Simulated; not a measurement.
System: sum formula MoOH, charge 0, multiplicity 6. The spin state was set by rule; other spins were not relaxed. 
Geometry from a B3LYP-D3(BJ)/def2-TZVP optimisation:
```
O
H 1 0.9646
Mo 1 1.9303 2 119.72
```
Charge 0, spin multiplicity 6.

Basis-set convergence of Hartree-Fock and CCSD(T) correlation energies (hartree) with the program. Valence correlation only, unless marked. Open shells are spin-unrestricted. No spin-orbit coupling. The frozen core is the preceding noble-gas configuration, with the filled d and f shells of earlier blocks. Past Kr the def2 sets carry scalar-relativistic core potentials.

```json
[
 {"basis": "def2-SVPD", "functions": "65", "E(HF)": "-142.94433", "E(corr, CCSD(T))": "-0.29950"},
 {"basis": "def2-TZVPPD", "functions": "113", "E(HF)": "-143.05563", "E(corr, CCSD(T))": "-0.37253"},
 {"basis": "def2-QZVPPD", "functions": "180", "E(HF)": "-143.06035", "E(corr, CCSD(T))": "-0.39605"}
]
```

Extrapolating the two largest sets (X = 3 and 4) as X^-3: E(corr) = (64·(-0.39605) - 27·(-0.37253))/37 = -0.4132 Eh, an estimate of the basis-set limit. The largest set recovers 95.8 % of it, the smallest 72.5 %.
